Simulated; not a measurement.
Worked example: self-consistent single point of Ag2MnSiO4 (P1, 8 atoms in the cell) in the unnamed code.

Method of the run: PBE+U (plane waves, PAW; the unnamed code).

```xyz
8
Lattice="-2.2623 2.2623 4.5317 2.2623 -2.2623 4.5317 2.2623 2.2623 -4.5317" Properties=species:S:1:pos:R:3 pbc="T T T"
Ag    -0.0025    -0.0180    -0.0039
Ag    -0.0277     2.2935     2.2782
Mn     2.2523    -0.0160     2.2763
Si     0.0290     0.0068     4.5131
O      1.1566     1.1550     3.3653
O      1.1242     1.1039    -1.1231
O      1.1396    -1.1544     5.6977
O      1.1155     3.4160     1.1231
```
Moments meant for the start (each program seeds them in its own way; μB, in the order of the atoms Ag Ag Mn Si O O O O): 0.0 0.0 4.0 0.0 0.0 0.0 0.0 0.0.

Reference input (self-consistent single point, DFT, PBE+U, plane waves, default PAW files): kpoints.mp_grid.grid = 4 4 5; hamiltonian.xc = pbe; hamiltonian.pseudopotentials = {kind: paw} (the program's default PAW files); hamiltonian.hubbard.sites = [{species: Mn, l: d, u_eff: 3.9}] eV; magnetization.spin_polarized = true; scf.occupations.method = methfessel_paxton; scf.occupations.width = 0.05 eV. This run's input differs from it in these lines:

```diff
@@ -19,3 +19,6 @@
   pseudopotentials: { kind: paw }
-  hubbard: { sites: [{ species: Mn, l: d, u_eff: 3.9 }] }
+  hubbard:
+    sites:
+      - { species: Mn, l: d, u_eff: 3.9 }
+    projectors: all-electron-atomic
 magnetization:
```

Output, abridged:

```
SCF iter   1: F=—  HF=-21981.732877 eV  |F-HF|=—  |Δ(HF+E_count)|=         —  Δρ=2.18e-1 (↑9.13e-2 ↓2.18e-1)  dr2=1.08e2  dr2_m=3.72e0  M=2.109 μB ∫|m|=2.221 μB  β_m=0.30  ethr=3.10e-3  ⟨swp⟩=6.0  Hψ=14760  notcnv=0  defer=23
all-band conjugate gradients solve this SCF's bands
preconditioner: auto → Kerker (q_TF=auto, 2.667 Å⁻¹)
spin=Collinear: Kerker preconditioning applied to the charge; magnetization (m = ρ↑ − ρ↓) channel mixes plain (no charge-response kernel on spin).
   [... lines left out ...]
SCF iter  14: F=—  HF=-21975.292823 eV  |F-HF|=—  |Δ(HF+E_count)|=   1.52e-7  S|Δr|=    0.00e0  Δρ=9.48e-6 (↑9.48e-6 ↓6.68e-6)  dr2=2.41e-7  dr2_m=1.14e-8  M=4.694 μB ∫|m|=4.827 μB  β_m=0.82  ethr=2.13e-9  ⟨swp⟩=2.0  Hψ=6621  notcnv=0  defer=309
SCF iter  15: F=-21975.292823 eV  HF=-21975.292823 eV  |F-HF|=1.79e-8  |Δ(HF+E_count)|=   1.65e-8  S|Δr|=    0.00e0  Δρ=3.38e-6 (↑3.38e-6 ↓2.32e-6)  dr2=3.31e-8  dr2_m=1.09e-9  M=4.694 μB ∫|m|=4.827 μB  ethr=1.23e-10  ⟨swp⟩=11.2  Hψ=16873  notcnv=0
SCF 1 converged in 15 iterations: F = -21975.292823 eV  dr2 = 3.31e-8
the last iteration of the SCF fills more bands at one k-point than at another: 41 at σ=↑ k=0 and 43 at σ=↑ k=2 …
Stability not checked (fill_not_monotonic)
Magnetization: 4.6943 μB (42.8472 up, 38.1528 down)
Absolute magnetization: 4.8378 μB (∫|ρ↑−ρ↓|, with the PAW one-centre terms)
Spin contamination: 0.2394 ħ² per cell (⟨S²⟩ above its minimum at these occupations)
   [... lines left out ...]
Free energy (F): -21975.292823 eV
Fermi energy:    13.248789 eV
   [... lines left out ...]
--- Stress (GPa, compression-positive) ---
       42.035595      -1.024080      -0.271600
       -1.024080      41.058011       2.017798
       -0.271600       2.017798      42.354825
  P = ⅓ Tr σ = 41.8161 GPa (418.161 kbar)
  The stress holds the Pulay correction. Without it, at fixed plane waves, as pw.x and ABINIT print it: P = 41.2495 GPa
Occupation matrices written to occupation_matrices
```

The run converged in 15 iterations. 

The starting cell was generated: these elements placed on a structure prototype, without a prior relaxation; it need not be a known phase or ordering of this composition. Its atoms were displaced at random. With one magnetic atom in the cell only a parallel order is possible. With U or open f shells several self-consistent states can exist. With a pressure of about 42 GPa the cell is away from its equilibrium volume at this level. Forces in this geometry exceed 1 eV/Å. The unnamed code's pressure includes its estimate of the finite-basis (Pulay) stress. Without the estimate this run gives 41.25 GPa.

These are the values that this program gave, and no reference: magnets with a U can end in a higher state.

Cost on one core of a shared machine: roughly 90 s.

Keys are those of the unnamed code.
